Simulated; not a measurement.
BeH₄OSeSi, SMILES [Be]([SeH])[O][SiH3]. Atoms are numbered in the order given.

```xyz
8

Be    -0.0308     0.0254     0.0057
Se     0.5800     0.9354     1.7169
H      1.8217     0.1428     1.7095
O     -0.4752    -0.5942    -1.1834
Si    -0.9842    -1.3207    -2.5780
H     -2.4345    -1.6580    -2.4728
H     -0.2053    -2.5739    -2.8060
H     -0.7785    -0.4004    -3.7353
```
Charge 0, spin multiplicity 1.

Geometry: PBE0-D3(BJ)/def2-SVP. The structure was generated by enumeration; whether it is a known compound was not checked. Other conformers were not sampled.

Two levels are set side by side: PBE-D3(BJ)/def2-SVP and PBE0-D3(BJ)/def2-SVP. Each level has its own optimised geometry; the coordinates shown are those of the second. Differences are taken from unrounded values.

| quantity | PBE0-D3(BJ) |
|---|---|
| mean bond length (Å) | 1.578 |
| bond Be1–Se2 (Å) | 2.032 |
| bond Be1–O4 (Å) | 1.413 |
| bond O4–Si5 (Å) | 1.653 |
| bond Se2–H3 (Å) | 1.473 |
| bond Si5–H6 (Å) | 1.493 |
| bond Si5–H7 (Å) | 1.493 |
| bond Si5–H8 (Å) | 1.493 |

What does PBE-D3(BJ) give, and how far is it from PBE0-D3(BJ)? (An estimate is asked for; the answer gives what the named calculation found.)


```
quantity              PBE-D3(BJ)  PBE-D3(BJ) minus PBE0-D3(BJ)
--------------------  ----------  ----------------------------
mean bond length (Å)       1.590                         0.011
bond Be1–Se2 (Å)           2.040                         0.008
bond Be1–O4 (Å)            1.421                         0.008
bond O4–Si5 (Å)            1.668                         0.015
bond Se2–H3 (Å)            1.487                         0.014
bond Si5–H6 (Å)            1.504                         0.011
bond Si5–H7 (Å)            1.504                         0.011
bond Si5–H8 (Å)            1.504                         0.011
```

Exact exchange shortens and stiffens bonds; PBE has none. Differences between two approximate levels are no errors against the true value.
